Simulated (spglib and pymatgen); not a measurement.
**SiH$_{3}$F: one structure**

An unreduced description of a crystal follows.

```cif
data_H12F4Si4
_chemical_formula_sum 'F4 H12 Si4'
_space_group_name_H-M_alt 'P 1'
_space_group_IT_number 1
_cell_length_a 7.99411
_cell_length_b 9.35855
_cell_length_c 11.77843
_cell_angle_alpha 42.136
_cell_angle_beta 47.257
_cell_angle_gamma 31.328
loop_
_space_group_symop_operation_xyz
  'x, y, z'
loop_
_atom_site_label
_atom_site_type_symbol
_atom_site_fract_x
_atom_site_fract_y
_atom_site_fract_z
_atom_site_occupancy
F1 F 0.42333 0.12927 0.33903 1
F2 F 0.79213 0.91037 0.52035 1
F3 F 0.75455 0.12927 0.83903 1
F4 F 0.46091 0.91037 0.02035 1
H1 H 0.38459 0.80475 0.64951 1
H2 H 0.83087 0.23489 0.20987 1
H3 H 0.73901 0.23338 0.99098 1
H4 H 0.04818 0.33231 0.55805 1
H5 H 0.39409 0.23489 0.70987 1
H6 H 0.82137 0.80475 0.14951 1
H7 H 0.47645 0.80626 0.86840 1
H8 H 0.92988 0.70733 0.80133 1
H9 H 0.92675 0.23338 0.49098 1
H10 H 0.28558 0.33231 0.05805 1
H11 H 0.28871 0.80626 0.36840 1
H12 H 0.16728 0.70733 0.30133 1
Si1 Si 0.57318 0.91514 0.83877 1
Si2 Si 0.03348 0.91514 0.33877 1
Si3 Si 0.64228 0.12450 0.02061 1
Si4 Si 0.18198 0.12450 0.52061 1
```

Determine the space group and list the independent atoms.

Monoclinic, point group 2/m, Pearson symbol mP20; the primitive cell holds 20 atoms. Sites, in one of the equivalent choices of origin:

Space group P2₁/c (No. 14); a = 4.8659 Å, b = 7.9941 Å, c = 8.6502 Å, α = 90.00°, β = 115.07°, γ = 90.00°

```json
[
 {"atom": "Si", "site": "4e", "symmetry": "1", "x": "0.1047", "y": "0.2699", "z": "0.4091"},
 {"atom": "H", "site": "4e", "symmetry": "1", "x": "0.2151", "y": "0.7816", "z": "0.2198"},
 {"atom": "H", "site": "4e", "symmetry": "1", "x": "0.3125", "y": "0.3813", "z": "0.3716"},
 {"atom": "H", "site": "4e", "symmetry": "1", "x": "0.2136", "y": "0.0939", "z": "0.4387"},
 {"atom": "F", "site": "4e", "symmetry": "1", "x": "0.1095", "y": "0.1656", "z": "0.0907"}
]
```

Coordinates from mp-28289 of the Materials Project (computed, not measured). By spglib and pymatgen, symprec 0.01 Å.
